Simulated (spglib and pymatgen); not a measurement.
Space group Fm-3m (No. 225); a = b = c = 10.0178 Å, α = β = γ = 90.00°

| atom | site | symmetry | x | y | z |
|---|---|---|---|---|---|
| Tl | 8c | -43m | 0.2500 | 0.2500 | 0.2500 |
| Sn | 4a | m-3m | 0.0000 | 0.0000 | 0.0000 |
| Cl | 24e | 4m.m | 0.0000 | 0.0000 | 0.2439 |

Problem. List the strongest reflections for Cu Kα radiation (λ = 1.54184 Å).

Solution. Simulated powder pattern, Cu Kα, λ = 1.54184 Å (kinematic, ideal powder, no thermal factors, no anomalous dispersion; the 30 strongest lines at most, above 1 %, up to 2θ = 90°):

| 2θ (°) | d (Å) | I/Imax (%) | hkl |
|---|---|---|---|
| 15.32 | 5.784 | 18 | (111) |
| 17.71 | 5.009 | 23 | (200) |
| 25.14 | 3.542 | 100 | (220) |
| 29.57 | 3.020 | 9.1 | (311) |
| 30.92 | 2.892 | 50 | (222) |
| 35.86 | 2.504 | 54 | (400) |
| 39.20 | 2.298 | 3.5 | (331) |
| 40.26 | 2.240 | 14 | (420) |
| 44.30 | 2.045 | 47 | (422) |
| 47.14 | 1.928 | 4.0 | (511)+(333) |
| 51.61 | 1.771 | 37 | (440) |
| 54.16 | 1.693 | 3.8 | (531) |
| 55.00 | 1.670 | 7.8 | (442)+(600) |
| 58.25 | 1.584 | 22 | (620) |
| 60.61 | 1.528 | 1.1 | (533) |
| 61.39 | 1.510 | 20 | (622) |
| 64.44 | 1.446 | 13 | (444) |
| 66.67 | 1.403 | 2.1 | (551)+(711) |
| 67.41 | 1.389 | 3.5 | (640) |
| 70.32 | 1.339 | 25 | (642) |
| 72.47 | 1.304 | 1.8 | (731)+(553) |
| 76.00 | 1.252 | 5.9 | (800) |
| 78.78 | 1.215 | 4.8 | (820)+(644) |
| 81.53 | 1.181 | 13 | (822)+(660) |
| 83.59 | 1.157 | 1.2 | (751)+(555) |
| 84.27 | 1.149 | 8.5 | (662) |
| 86.99 | 1.120 | 17 | (840) |
| 89.03 | 1.100 | 1.3 | (753)+(911) |
| 89.71 | 1.093 | 3.8 | (842) |

Coordinates from mp-27832 of the Materials Project (computed, not measured). Analysis: spglib and pymatgen, 0.01 Å.
